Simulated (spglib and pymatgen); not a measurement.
```cif
data_Br6Ge2K2
_chemical_formula_sum 'K2 Ge2 Br6'
_space_group_name_H-M_alt 'Cm'
_space_group_IT_number 8
_space_group_name_Hall 'C -2y'
_cell_length_a 7.97966
_cell_length_b 7.87448
_cell_length_c 5.59205
_cell_angle_alpha 90.000
_cell_angle_beta 91.361
_cell_angle_gamma 90.000
loop_
_space_group_symop_operation_xyz
  'x, y, z'
  'x, -y, z'
  'x+1/2, y+1/2, z'
  'x+1/2, -y+1/2, z'
loop_
_atom_site_label
_atom_site_type_symbol
_atom_site_symmetry_multiplicity
_atom_site_Wyckoff_symbol
_atom_site_fract_x
_atom_site_fract_y
_atom_site_fract_z
_atom_site_occupancy
K1 K 2 a 0.00185 0.00000 0.99941 1
Ge1 Ge 2 a 0.02162 0.50000 0.46658 1
Br1 Br 4 b 0.24365 0.25821 0.48636 1
Br2 Br 2 a 0.49429 0.00000 0.99921 1
```

Q: List the strongest reflections for Fe Kα radiation (λ = 1.93735 Å).

A: Simulated powder pattern, Fe Kα, λ = 1.93735 Å (kinematic, ideal powder, no thermal factors, no anomalous dispersion; the 30 strongest lines at most, above 1 %, up to 2θ = 90°):

| 2θ (°) | d (Å) | I/Imax (%) | hkl |
|---|---|---|---|
| 19.91 | 5.604 | 61 | (110) |
| 19.96 | 5.590 | 31 | (001) |
| 28.09 | 3.991 | 4.6 | (-1 1 1) |
| 34.31 | 3.284 | 31 | (-2 0 1) |
| 35.03 | 3.219 | 52 | (021) |
| 35.11 | 3.211 | 26 | (201) |
| 40.45 | 2.802 | 100 | (220) |
| 40.55 | 2.795 | 50 | (002) |
| 45.18 | 2.522 | 7.5 | (-2 2 1) |
| 45.22 | 2.519 | 6.9 | (310) |
| 45.25 | 2.518 | 7.4 | (-1 1 2) |
| 45.72 | 2.493 | 7.5 | (130) |
| 45.82 | 2.488 | 7.3 | (221) |
| 45.89 | 2.485 | 7.5 | (112) |
| 58.08 | 1.996 | 33 | (-2 2 2) |
| 58.12 | 1.994 | 17 | (400) |
| 58.95 | 1.969 | 17 | (040) |
| 59.15 | 1.963 | 33 | (222) |
| 61.57 | 1.893 | 3.8 | (-3 1 2)+(-4 0 1) |
| 69.20 | 1.706 | 9.4 | (-4 2 1) |
| 69.29 | 1.704 | 4.6 | (-2 0 3) |
| 70.02 | 1.688 | 7.5 | (-2 4 1) |
| 70.18 | 1.685 | 7.6 | (421) |
| 70.21 | 1.684 | 7.4 | (023) |
| 70.50 | 1.678 | 6.6 | (241) |
| 72.30 | 1.642 | 8.0 | (-4 0 2) |
| 74.00 | 1.610 | 17 | (042) |
| 74.22 | 1.606 | 8.6 | (402) |
| 87.48 | 1.401 | 11 | (440) |
| 87.75 | 1.398 | 5.5 | (004) |

Structure: Materials Project mp-998412, relaxed with DFT. By spglib and pymatgen, symprec 0.01 Å.
